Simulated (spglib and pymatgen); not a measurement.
# BiSe: one structure

The cell below is in an arbitrary setting: basis, origin, orientation and order of atoms are not standard.

```
BiSe
1.0
    2.11378     3.66117   -24.14733
   -4.22755     0.00000   -24.14733
    2.11378     3.66117     0.00000
Bi Se
6 6
Cartesian
 -2.09325   1.93533 -26.16532
  2.13433   4.37612 -16.29341
  2.13433   4.37612 -10.13150
  0.02055   3.15571 -30.47610
  0.02055   3.15571 -24.40667
 -2.09325   1.93533 -20.09589
  0.02055   0.71495  -4.79011
  2.13433   4.37612 -21.63480
  0.02055   3.15571 -11.63443
  0.02053   5.59650 -38.93757
  0.02053   5.59650 -32.35332
  0.02055   3.15571 -18.21868
```

Question: Reduce this cell to its standard setting and name the space group.

Answer: Trigonal, point group -3m, Pearson symbol hP12; the primitive cell holds 12 atoms. Sites, in one of the equivalent choices of origin:

Space group P-3m1 (No. 164); a = 4.228 Å, b = 4.228 Å, c = 24.147 Å, α = 90.00°, β = 90.00°, γ = 120.00°

| atom | site | symmetry | x | y | z |
|---|---|---|---|---|---|
| Bi | 2d | 3m. | 0.6667 | 0.3333 | 0.4636 |
| Bi | 2d | 3m. | 0.3333 | 0.6667 | 0.2851 |
| Bi | 2c | 3m. | 0.0000 | 0.0000 | 0.1276 |
| Se | 2c | 3m. | 0.0000 | 0.0000 | 0.3488 |
| Se | 2d | 3m. | 0.6667 | 0.3333 | 0.2073 |
| Se | 2d | 3m. | 0.3333 | 0.6667 | 0.0653 |

Structure: Materials Project mp-27902, relaxed with DFT. (spglib and pymatgen; tolerance 0.01 Å.)
